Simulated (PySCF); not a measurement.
C3H8ClGe (SMILES [CH2][Ge]([CH3])([CH3])[Cl]), doublet, geometry from GFN2-xTB; PySCF with PBE0/6-31G.

PySCF was given this input:
```python
from pyscf import gto, scf, dft

mol = gto.Mole()
mol.atom = '''
    C    -0.68305837    1.77176368   -0.77881214
    Ge   -0.07393345    0.02819388   -0.25814201
    C     1.57475739   -0.53778847   -1.23747980
    C    -1.48542404   -1.37348655   -0.45651371
    Cl    0.42643528    0.12953197    1.80601347
    H    -0.72044357    2.59780372   -0.09191640
    H    -1.00750360    1.98572929   -1.78079424
    H     2.38128154    0.16622811   -1.05817881
    H     1.88766370   -1.51913946   -0.89391273
    H     1.38305960   -0.58433370   -2.30430997
    H    -1.09660135   -2.33504469   -0.13520646
    H    -2.35020708   -1.12802580    0.15193832
    H    -1.79842851   -1.45039674   -1.49247025
'''
mol.basis = '6-31g'
mol.spin = 1
mol.verbose = 5
mol.build()

mf = dft.UKS(mol)
mf.xc = 'pbe0'
mf.kernel()
mf.analyze()
```

It wrote (shortened):

```
PySCF version 2.14.0

[INPUT] verbose = 5
[INPUT] max_memory = 4000
[INPUT] num. atoms = 13
[INPUT] num. electrons = 75
[INPUT] charge = 0
[INPUT] spin (= nelec alpha-beta = 2S) = 1
[INPUT] symmetry False subgroup None
[INPUT] Mole.unit = angstrom
[INPUT] Symbol           X                Y                Z      unit          X                Y                Z       unit  Magmom
[...]
[INPUT] ---------------- BASIS SET ----------------
[INPUT] l, kappa, [nprim/nctr], expnt,             c_1 c_2 ...
[INPUT] Cl
[...]
                                3780.35           0.014034
                                860.474           0.069097
                                242.145           0.237452
                                77.3349           0.483034
                                26.247            0.339856
[...]
                                116.984           -0.030714
                                37.4153           -0.112528
                                13.7834           0.045016
                                5.45215           0.589353
                                2.22588           0.465206
[...]
                                1.14427           0.061589
                                0.420377          1.06018
[...]
                                116.984           0.030318
                                37.4153           0.12988
                                13.7834           0.327951
                                5.45215           0.453527
                                2.22588           0.252154
[...]
                                1.14427           0.323572
                                0.420377          0.743507
[...]
[INPUT] H
[...]
                                2.8253937         0.23472695
                                0.6401217         0.81375733
[...]
[INPUT] Ge
[...]
                                14156.42          0.01328181
                                3224.935          0.06557319
                                909.4821          0.2283712
                                291.7149          0.4778104
                                99.89074          0.3557135
[...]
                                480.6599          0.03068823
                                156.0616          0.1262906
                                59.07914          -0.01105405
                                24.22346          -0.6103659
                                10.04418          -0.4755387
[...]
                                30.2823           0.05874495
                                12.85367          0.2598349
                                5.587437          -0.1926917
                                2.438461          -0.719057
                                1.040324          -0.2995181
[...]
                                0.443662          -0.2189617
                                0.176082          -0.9242006
[...]
                                480.6599          0.03051218
                                156.0616          0.1338971
                                59.07914          0.3462496
                                24.22346          0.4635741
                                10.04418          0.2047879
[...]
                                30.2823           -0.02954252
                                12.85367          0.05042291
                                5.587437          0.3699366
                                2.438461          0.4933147
                                1.040324          0.2116445
[...]
                                0.443662          0.3028906
                                0.176082          0.7562828
[...]
                                12.20184          0.3847726
                                3.823423          0.7003323
[...]
[INPUT] C
[...]
                                457.36951         0.0140373
                                103.94869         0.0688426
                                29.210155         0.2321844
[...]
converged SCF energy = -2655.36834347655  <S^2> = 0.75420443  2S+1 = 2.0042
Total Energy =                       -2655.368343476548944
[...]
spin_pop of  1 Ge 2py      -0.00000
spin_pop of  1 Ge 2pz      -0.00000
spin_pop of  1 Ge 3px      -0.00000
spin_pop of  1 Ge 3py      -0.00000
spin_pop of  1 Ge 3pz       0.00000
spin_pop of  1 Ge 4px      -0.00547
spin_pop of  1 Ge 4py      -0.01903
spin_pop of  1 Ge 4pz      -0.00233
spin_pop of  1 Ge 5px       0.00275
spin_pop of  1 Ge 5py      -0.00093
spin_pop of  1 Ge 5pz       0.00011
spin_pop of  1 Ge 3dxy      0.00060
spin_pop of  1 Ge 3dyz      0.00006
spin_pop of  1 Ge 3dz^2     0.00002
spin_pop of  1 Ge 3dxz      0.00002
spin_pop of  1 Ge 3dx2-y2    0.00022
spin_pop of  1 Ge 4dxy      0.00023
spin_pop of  1 Ge 4dyz      0.00002
spin_pop of  1 Ge 4dz^2     0.00000
spin_pop of  1 Ge 4dxz      0.00000
spin_pop of  1 Ge 4dx2-y2    0.00007
spin_pop of  2 C 1s       -0.00000
spin_pop of  2 C 2s        0.00705
spin_pop of  2 C 3s        0.00023
spin_pop of  2 C 2px       0.01645
spin_pop of  2 C 2py       0.00388
spin_pop of  2 C 2pz       0.00763
spin_pop of  2 C 3px       0.00013
spin_pop of  2 C 3py       0.00001
spin_pop of  2 C 3pz       0.00042
spin_pop of  3 C 1s       -0.00000
spin_pop of  3 C 2s        0.00689
spin_pop of  3 C 3s        0.00023
spin_pop of  3 C 2px       0.01134
spin_pop of  3 C 2py       0.01436
spin_pop of  3 C 2pz       0.00159
spin_pop of  3 C 3px       0.00044
spin_pop of  3 C 3py      -0.00003
spin_pop of  3 C 3pz       0.00014
spin_pop of  4 Cl 1s        0.00000
spin_pop of  4 Cl 2s        0.00000
spin_pop of  4 Cl 3s       -0.00004
spin_pop of  4 Cl 4s       -0.00002
spin_pop of  4 Cl 2px       0.00000
spin_pop of  4 Cl 2py      -0.00000
spin_pop of  4 Cl 2pz      -0.00000
spin_pop of  4 Cl 3px       0.00056
spin_pop of  4 Cl 3py      -0.00106
spin_pop of  4 Cl 3pz      -0.00100
spin_pop of  4 Cl 4px      -0.00002
spin_pop of  4 Cl 4py      -0.00005
spin_pop of  4 Cl 4pz      -0.00001
spin_pop of  5 H 1s       -0.02972
spin_pop of  5 H 2s        0.00017
spin_pop of  6 H 1s       -0.02947
spin_pop of  6 H 2s        0.00019
spin_pop of  7 H 1s       -0.00115
spin_pop of  7 H 2s        0.00003
spin_pop of  8 H 1s        0.00077
spin_pop of  8 H 2s       -0.00002
spin_pop of  9 H 1s       -0.00092
spin_pop of  9 H 2s        0.00000
spin_pop of  10 H 1s        0.00072
spin_pop of  10 H 2s       -0.00002
spin_pop of  11 H 1s       -0.00113
spin_pop of  11 H 2s        0.00003
spin_pop of  12 H 1s       -0.00088
spin_pop of  12 H 2s        0.00000
 ** Mulliken Spin Density (per atom)  **
spin density of  0 C =      1.02743
spin density of  1 Ge =     -0.03516
spin density of  2 C =      0.03580
spin density of  3 C =      0.03495
spin density of  4 Cl =     -0.00163
spin density of  5 H =     -0.02955
spin density of  6 H =     -0.02929
spin density of  7 H =     -0.00112
spin density of  8 H =      0.00076
spin density of  9 H =     -0.00091
spin density of  10 H =      0.00070
spin density of  11 H =     -0.00110
spin density of  12 H =     -0.00088
 ** Mulliken pop alpha/beta on meta-lowdin orthogonal AOs **
 ** Mulliken pop       alpha | beta **
In total            38.00000 | 37.00000
 ** Mulliken atomic charges   ( Nelec_alpha | Nelec_beta ) **
charge of  0C =     -0.44067  (     3.73405      2.70662 )
charge of  1Ge =      0.78883  (    15.58800     15.62316 )
charge of  2C =     -0.54817  (     3.29198      3.25618 )
charge of  3C =     -0.54823  (     3.29159      3.25664 )
charge of  4Cl =     -0.32656  (     8.66246      8.66410 )
charge of  5H =      0.14281  (     0.41382      0.44337 )
charge of  6H =      0.13573  (     0.41749      0.44678 )
charge of  7H =      0.13492  (     0.43198      0.43310 )
charge of  8H =      0.13340  (     0.43368      0.43292 )
charge of  9H =      0.12978  (     0.43466      0.43557 )
charge of  10H =      0.13341  (     0.43365      0.43294 )
charge of  11H =      0.13497  (     0.43197      0.43307 )
charge of  12H =      0.12978  (     0.43467      0.43555 )
Dipole moment(X, Y, Z, Debye): -0.77988, -0.15277, -3.21929
```
